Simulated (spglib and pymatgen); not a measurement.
```cif
data_H20Al4Ba4
_chemical_formula_sum 'Ba4 Al4 H20'
_space_group_name_H-M_alt 'Pna21'
_space_group_IT_number 33
_space_group_name_Hall 'P 2c -2n'
_cell_length_a 9.23166
_cell_length_b 7.06128
_cell_length_c 5.10199
_cell_angle_alpha 90.000
_cell_angle_beta 90.000
_cell_angle_gamma 90.000
loop_
_atom_site_label
_atom_site_type_symbol
_atom_site_symmetry_multiplicity
_atom_site_Wyckoff_symbol
_atom_site_fract_x
_atom_site_fract_y
_atom_site_fract_z
_atom_site_occupancy
Ba1 Ba 4 a 0.31352 0.15504 0.25413 1
Al1 Al 4 a 0.04018 0.15322 0.72884 1
H1 H 4 a 0.00689 0.05073 0.41054 1
H2 H 4 a 0.08259 0.34176 0.52525 1
H3 H 4 a 0.07736 0.28658 0.00029 1
H4 H 4 a 0.14044 0.80551 0.23354 1
H5 H 4 a 0.20495 0.04524 0.71441 1
```

### Question
Do the factor-group analysis of the Γ-point phonons.

### Answer
Point group mm2, 28 atoms in the primitive cell, 84 modes. Γ = 21A1 + 21A2 + 21B1 + 21B2. Acoustic: A1 + B1 + B2. IR active: 20A1 + 20B1 + 20B2. Raman active: 20A1 + 21A2 + 20B1 + 20B2. Silent: none. (Labels as in phonopy's character tables, standard setting.)…

Structure: Materials Project mp-644097, relaxed with DFT. (spglib and pymatgen; tolerance 0.01 Å.)
